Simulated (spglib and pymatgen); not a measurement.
Space group Cmcm (No. 63); a = 9.1006 Å, b = 10.2886 Å, c = 9.1675 Å, α = β = γ = 90.00°

```tsv
atom	site	symmetry	x	y	z
La	4c	m2m	0.0000	0.1219	0.7500
Al	8f	m..	0.0000	0.6217	0.0519
Al	8e	2..	0.2295	0.0000	0.0000
Al	8f	m..	0.0000	0.1639	0.1021
Al	8g	..m	0.2726	0.1350	0.2500
Al	8g	..m	0.1483	0.3692	0.2500
Ru	8d	-1	0.2500	0.2500	0.0000
```

Primitive lattice vectors (Å):
```
 4.5503  -5.1443   0.0000
 4.5503   5.1443   0.0000
 0.0000   0.0000   9.1675
```

Q: Give the reciprocal lattice vectors (with 2π) and the volume of the Brillouin zone.

A: rows in 1/Å:
```
 0.6904  -0.6107   0.0000
 0.6904   0.6107   0.0000
 0.0000   0.0000   0.6854
```

Zone volume 0.5780 Å⁻³.

Q: How many irreducible k-points remain of a Γ-centred 5×5×4 mesh, with time reversal?

A: 27 of 100.

The structure is the DFT-relaxed one (GGA, GGA+U or r2SCAN) of Materials Project entry mp-1211269. By spglib and pymatgen, symprec 0.01 Å.
